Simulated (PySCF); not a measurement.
Gas-phase reaction: 2 (CH₃)₃SiF + CH₂ → SiH + 2 C₂H₅F + (CH₃)₃Si

Energies from PySCF (xtb for GFN2), thermal terms from the rigid-rotor harmonic-oscillator model, ideal gas at 1 bar. † marks an energy on the PBE0/def2-TZVP geometry and frequencies; other levels use their own. 6-31G* has spherical d functions here. Open shells (unrestricted): CH₂ (multiplicity 3), SiH (multiplicity 2, electronic degeneracy 4), (CH₃)₃Si (multiplicity 2); the rest are closed-shell singlets. GFN2 has no spin-polarisation term. Spin-orbit splitting is ignored; it lowers the true energy and changes the entropy of SiH. B3LYP is the form with VWN-RPA correlation. (CH₃)₃Si: computed as isolated molecules; such fragments, hydroxides, amides, oligomers or adducts are transient or little studied in the gas. The harmonic model lacks anharmonicity and excited electronic states, which grow with temperature; levels with a mode under 35 cm⁻¹ are left out. Internal rotation in (CH₃)₃SiF, C₂H₅F, (CH₃)₃Si is treated as a harmonic vibration of one conformer, which makes the entropy rough.

```csv
level,"ΔE electronic, kJ","ΔH°(298 K), kJ","ΔS°(298 K), J/K","ΔG°(2000 K), kJ"
B3LYP/6-31G*,504,516,164,249
B3LYP/def2-TZVP†,531,545,162,284
BLYP/def2-TZVP†,501,515,162,253
GFN2-xTB,219,225,138,5
HF/6-31G*,572,590,165,326
PBE/def2-SVP,477,488,161,230
PBE/def2-TZVP†,514,528,162,267
PBE0/def2-SVP†,500,513,162,252
PBE0/def2-TZVP,545,559,162,298
r2SCAN/def2-TZVP†,594,608,162,347
ωB97X-V/def2-TZVP†,566,580,162,318
```
ΔH° is lowest at GFN2-xTB and highest at r2SCAN/def2-TZVP†. No reference value is set beside these.
